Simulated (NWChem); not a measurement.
System meant: CH$_{4}$BFO$_{2}$; SMILES OB(O)CF

Input file for NWChem:

```
start job
memory heap 200 mb stack 700 mb global 900 mb
geometry units angstroms noautoz
  O      1.375772    -0.581373     0.000000
  B      0.025443    -0.598595     0.000000
  O     -0.603799    -1.801939     0.000000
  C     -0.750638     0.795132     0.000000
  F      0.171933     1.833168     0.000000
  H      1.684922     0.333603     0.000000
  H     -1.562113    -1.742938     0.000000
  H     -1.401040     0.905590    -0.887314
  H     -1.401040     0.905590     0.887314
end
basis spherical
  * library def2-svp
end
dft
  xc pbe0
  iterations 4
  mulliken
end
task dft energy
```

End of the output:

```
    Atom       Charge   Shell Charges
 -----------   ------   -------------------------------------------------------
    1 O    8     7.97   1.97  0.84  0.55  2.71  1.87  0.02
    2 B    5     5.22   1.96  0.50  0.21  1.48  0.62  0.46
    3 O    8     7.97   1.97  0.84  0.55  2.70  1.88  0.02
    4 C    6     5.97   1.96  0.60  0.32  1.82  1.13  0.13
    5 F    9     9.15   1.98  1.02  0.75  3.22  2.17  0.01
    6 H    1     0.90   0.55  0.17  0.18
    7 H    1     0.90   0.56  0.16  0.18
    8 H    1     0.96   0.64  0.26  0.07
    9 H    1     0.96   0.64  0.26  0.07

 center of mass
 --------------
 x =   0.06884745 y =   0.02313410 z =   0.00000000

 moments of inertia (a.u.)
 ------------------
         497.521615148343           0.000000000000           0.000000000000
           0.000000000000         192.430309998098           0.000000000000
           0.000000000000           0.000000000000         678.617553264295

     Multipole analysis of the density
     ---------------------------------

     L   x y z        total         alpha         beta         nuclear
     -   - - -        -----         -----         ----         -------
     0   0 0 0     -0.000000    -20.000000    -20.000000     40.000000

     1   1 0 0     -1.050965     -0.525482     -0.525482      0.000000
     1   0 1 0      0.267997      0.133998      0.133998      0.000000
     1   0 0 1      0.000000      0.000000      0.000000      0.000000

     2   2 0 0    -17.518784    -63.712762    -63.712762    109.906740
     2   1 1 0      3.437044      0.962607      0.962607      1.511830
     2   1 0 1     -0.000000     -0.000000     -0.000000      0.000000
     2   0 2 0    -25.307666   -136.606074   -136.606074    247.904481
     2   0 1 1     -0.000000     -0.000000     -0.000000      0.000000
     2   0 0 2    -20.371383    -12.997284    -12.997284      5.623185

 ------------------------------------------------------------------------
 dft energy failed                                                                                  0
 ------------------------------------------------------------------------
 ------------------------------------------------------------------------
  current input line :
    22: task dft energy
 ------------------------------------------------------------------------
 ------------------------------------------------------------------------
 This type of error is most commonly associated with calculations not reaching convergence criteria
 ------------------------------------------------------------------------
 For more information see the NWChem manual at https://nwchemgit.github.io

0:dft energy failed:Received an Error in Communication
```

Can this run be used? If not, why, and what is the fix?

The run did not converge; its last values are not results. Cause: the SCF was allowed too few iterations. This input runs:
```
start job
memory heap 200 mb stack 700 mb global 900 mb
geometry units angstroms noautoz
  O      1.375772    -0.581373     0.000000
  B      0.025443    -0.598595     0.000000
  O     -0.603799    -1.801939     0.000000
  C     -0.750638     0.795132     0.000000
  F      0.171933     1.833168     0.000000
  H      1.684922     0.333603     0.000000
  H     -1.562113    -1.742938     0.000000
  H     -1.401040     0.905590    -0.887314
  H     -1.401040     0.905590     0.887314
end
basis spherical
  * library def2-svp
end
dft
  xc pbe0
  iterations 150
  mulliken
end
task dft energy
```
It converges to -315.18219 Ha (PBE0/def2-SVP).
